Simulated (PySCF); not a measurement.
Gas-phase reaction: AlCl3.H2O + AlO = 2 Al + 3 Cl + 2 OH

Computed with PySCF and rigid-rotor harmonic-oscillator thermochemistry at 1 bar. † marks an energy on the PBE0/def2-TZVP geometry and frequencies; other levels use their own. Open shells (unrestricted): AlO (multiplicity 2), Al (multiplicity 2), Cl (multiplicity 2), OH (multiplicity 2); the rest are closed-shell singlets. Spin-orbit splitting is ignored; it lowers the true energy and changes the entropy of Al, Cl, OH. B3LYP is the form with VWN-RPA correlation. Adducts (AlCl3.H2O) have no counterpoise correction, and HF, PBE, BLYP, B3LYP and PBE0 lack dispersion. AlCl3.H2O: computed as isolated molecules; such fragments, hydroxides, amides, oligomers or adducts are transient or little studied in the gas.

```
level               ΔH°(298 K), kJ
------------------  --------------
B3LYP/def2-TZVP†                 ?
PBE/def2-SVP                     ?
PBE/def2-TZVP†                1977
LDA/def2-TZVP†                2274
ωB97M-V/def2-TZVP†            1976
```

Fill in the missing entries.


- B3LYP/def2-TZVP†, ΔH°(298 K), kJ: 1876
- PBE/def2-SVP, ΔH°(298 K), kJ: 2011
